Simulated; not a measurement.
In doubt: masses and optical values from hybrid runs of this build are listed as unsure, which bears on the screening that GW takes from such a start.

Rows from a G0W0 calculation on Bi2B3As (ordered alloy, started on the zincblende lattice) (P3m1) (G0W0 on HSE06, plane waves, PAW; 6×6×2 mesh, 171 empty bands, screening to 77 eV), in eV. Spin-orbit coupling is left out.

```csv
row,k,band,start,Σx,Σc at the solution,Vxc
A,Γ,c2,12.281,-11.012,-3.889,-15.150
B,Γ,v1,10.469,-15.234,0.739,-14.613
C,Γ,c1,10.910,-10.098,-3.525,-13.827
```

Give the quasiparticle energies and the shift of each level.

The quasiparticle equation reads E = start + Σx + Σc(E) − Vxc.

```csv
row,E (eV),shift (eV)
A,12.529,+0.248
B,10.588,+0.119
C,11.115,+0.204
```

Limits: not at the basis limit; no spin-orbit coupling; coarse k mesh.

Cost of the run (G0W0, HSE06, Bi2B3As, 6 atoms, k-mesh 6×6×2, cutoff 420 eV, 171 empty bands, screening cutoff 77 eV, contour deformation): 81 s of wall time on 8 threads of Arm Neoverse V2, shared host.

[Paths, hosts, dates, memory and timing lines, banners, echoed tables and standing remarks are left out of the program output.]

[Logs are printed without paths, hosts, clocks, repeated set-up lines and the standing remarks that a program may print on its own settings, such as how far it seeks lower states.]

[Runs of the session that timed out or met a known fault of the program may be left out.]

[Cells called generated may have been cut or substituted from an entry of the Crystallography Open Database or the Materials Project.]

[Hosts, paths, dates, database ids (printed as entryN), source tags and the programs' standing remarks are cut or masked in the printed files.]
